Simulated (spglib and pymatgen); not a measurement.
Simulated powder pattern, Co Kα, λ = 1.79026 Å (kinematic, ideal powder, no thermal factors, no anomalous dispersion; the 14 strongest lines at most, above 1 %, up to 2θ = 90°):

| 2θ (°) | I/Imax (%) |
|---|---|
| 20.07 | 9.4 |
| 33.06 | 100 |
| 40.79 | 19 |
| 47.46 | 44 |
| 53.48 | 1.4 |
| 59.06 | 34 |
| 63.03 | 2.9 |
| 69.37 | 24 |
| 73.05 | 1.2 |
| 74.26 | 1.2 |
| 79.03 | 20 |
| 83.72 | 4.7 |
| 88.37 | 7.9 |

Task: Pick the candidate that matches the pattern.
(A) KRb2RhF6, Fm-3m (No. 225), a = b = c = 9.0854 Å, α = β = γ = 90.00°
(B) KRb2NiF6, Fm-3m (No. 225), a = b = c = 8.8976 Å, α = β = γ = 90.00°
(C) KRb2MnF6, I4/mmm (No. 139), a = b = 6.2972 Å, c = 9.3409 Å, α = β = γ = 90.00°
(D) KRb2TlF6, Fm-3m (No. 225), a = b = c = 9.2807 Å, α = β = γ = 90.00°

Result: B, KRb2NiF6, Fm-3m (No. 225), a = b = c = 8.8976 Å, α = β = γ = 90.00°

Other candidates: KRb2RhF6, DFT-relaxed, Materials Project mp-14036; KRb2MnF6, DFT-relaxed, Materials Project mp-1205717; KRb2TlF6, DFT-relaxed, Materials Project mp-1113872.

Structure: Materials Project mp-555464, relaxed with DFT. Analysis: spglib and pymatgen, 0.01 Å.
